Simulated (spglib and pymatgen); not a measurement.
TiNi: a form to analyse

```yaml
crystal:
  lattice:
    - [4.08604, 0.00000, 0.00000]
    - [0.00000, 2.85620, 0.00000]
    - [0.00000, 0.00000, 4.58676]
  atoms:
    - { symbol: Ti, position: [0.25000, 0.50000, 0.72559] }
    - { symbol: Ti, position: [0.75000, 0.50000, 0.27441] }
    - { symbol: Ni, position: [0.25000, 0.00000, 0.17903] }
    - { symbol: Ni, position: [0.75000, 0.00000, 0.82097] }
```

Problem. Give it as an XYZ file.

Solution. 
```xyz
4
Lattice="4.0860 0.0000 0.0000 0.0000 2.8562 0.0000 0.0000 0.0000 4.5868" Properties=species:S:1:pos:R:3 pbc="T T T"
Ti     1.0215     1.4281     3.3281
Ti     3.0645     1.4281     1.2587
Ni     1.0215     0.0000     0.8212
Ni     3.0645     0.0000     3.7656
```

Coordinates from mp-603347 of the Materials Project (computed, not measured). Worked out with spglib and pymatgen to 0.01 Å.
